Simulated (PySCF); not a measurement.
Gas-phase reaction: SnH₂F₂ + 2 H = SnH₄ + 2 F

Energies from PySCF, thermal terms from the rigid-rotor harmonic-oscillator model, ideal gas at 1 bar. † marks an energy on the PBE0/def2-TZVP geometry and frequencies; other levels use their own. MP2 freezes the core. Open shells (unrestricted): H (multiplicity 2), F (multiplicity 2, electronic degeneracy 6); the rest are closed-shell singlets. Spin-orbit splitting is ignored; it lowers the true energy and changes the entropy of F. Sn: scalar-relativistic def2 core potential, no spin-orbit coupling. SnH₂F₂: computed as isolated molecules; such fragments, hydroxides, amides, oligomers or adducts are transient or little studied in the gas. MP2 isn't extrapolated to the basis-set limit; its ΔH°(298 K) is 377.2 kJ in def2-SVP and 408.7 kJ in def2-TZVPP. The harmonic model lacks anharmonicity and excited electronic states, which grow with temperature; levels with a mode under 35 cm⁻¹ are left out.

ΔH° and ΔS° at 298 K: MP2/def2-SVP† 377 kJ, 28 J/K; PBE/def2-SVP 383 kJ, 27 J/K; PBE/def2-TZVP† 400 kJ, 28 J/K; PBE0/def2-TZVP 344 kJ, 28 J/K; LDA/def2-TZVP† 471 kJ, 28 J/K.

Q: With the heat capacities included, give log10 K (1 bar) at 500, 800, 1400, 1800, 2000 K from MP2/def2-SVP†, PBE/def2-SVP, PBE/def2-TZVP†, PBE0/def2-TZVP, LDA/def2-TZVP†.

A: 
```csv
T (K),MP2/def2-SVP†,PBE/def2-SVP,PBE/def2-TZVP†,PBE0/def2-TZVP,LDA/def2-TZVP†
500,-38.0,-38.7,-40.4,-34.6,-47.9
800,-23.5,-23.9,-25.0,-21.3,-29.6
1400,-13.2,-13.4,-14.0,-12.0,-16.7
1800,-10.2,-10.3,-10.8,-9.2,-12.9
2000,-9.1,-9.3,-9.7,-8.2,-11.6
```
